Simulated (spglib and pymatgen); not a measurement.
Cs$_{3}$InCl$_{6}$ in Fm-3m

Space group Fm-3m (No. 225); a = b = c = 11.6310 Å, α = β = γ = 90.00°

```
atom  site  symmetry       x       y       z
----  ----  --------  ------  ------  ------
Cs      8c      -43m  0.2500  0.2500  0.2500
Cs      4b      m-3m  0.5000  0.5000  0.5000
In      4a      m-3m  0.0000  0.0000  0.0000
Cl     24e      4m.m  0.0000  0.0000  0.2192
```

Question: What layers does a cut along (211) meet, and what is the surface unit cell?

Answer: Surface mesh 8.224 Å × 20.145 Å, angle 90.0°, area 165.68 Å². The stacking repeats (up to a lateral shift) every 2.374 Å. Layers (atoms within 0.1 Å grouped), per mesh:

| layer | height (Å) | atoms | formal charge | gap to next (Å) |
|---|---|---|---|---|
| 1 | 0.00 | Cl2 | -2 | 0.29 |
| 2 | 0.29 | Cl2 | -2 | 0.75 |
| 3 | 1.04 | Cl | -1 | 0.29 |
| 4 | 1.33 | Cs3 In | +6 | 0.29 |
| 5 | 1.63 | Cl | -1 | 0.75 |

With formal charges Cs +1, In +3, Cl -1: the layers are charged, but a repeat unit that starts at layer 2 has no dipole, Tasker type II (non-polar for that cut).

Coordinates from mp-1112991 of the Materials Project (computed, not measured). Worked out with spglib and pymatgen to 0.01 Å.
